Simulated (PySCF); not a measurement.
H₅NbO₅, SMILES [OH][Nb]([OH])([OH])([OH])[OH], multiplicity 1.

Geometry optimised at B3LYP-D3(BJ)/def2-SVP. The spin state was assumed, not searched. The def2 effective core potentials stand for the cores of Nb; spin–orbit coupling is left out. Other conformers were not sampled.

Two levels are set side by side: TDA-PBE/def2-SVPD (PySCF) and TDA-LC-ωPBE/def2-SVPD (PySCF). Vertical, same geometry. The lowest singlet is HOMO→LUMO 99 % with PBE and HOMO→LUMO 96 % with the other functional; states are paired by order. Differences are taken from unrounded values.

```json
[
 {"quantity": "lowest singlet excitation (eV)", "TDA-LC-ωPBE": "5.63", "TDA-PBE": "4.50", "TDA-PBE minus TDA-LC-ωPBE": "-1.13"},
 {"quantity": "lowest triplet excitation (TDA) (eV)", "TDA-LC-ωPBE": "5.48", "TDA-PBE": "4.40", "TDA-PBE minus TDA-LC-ωPBE": "-1.08"}
]
```

A lower first singlet is the usual sign of a functional without exact exchange. Differences between two approximate levels are no errors against the true value.

Rough cost on one machine, each run with all the roots and properties that it gave: TDA-LC-ωPBE against TDA-PBE about 3 times.
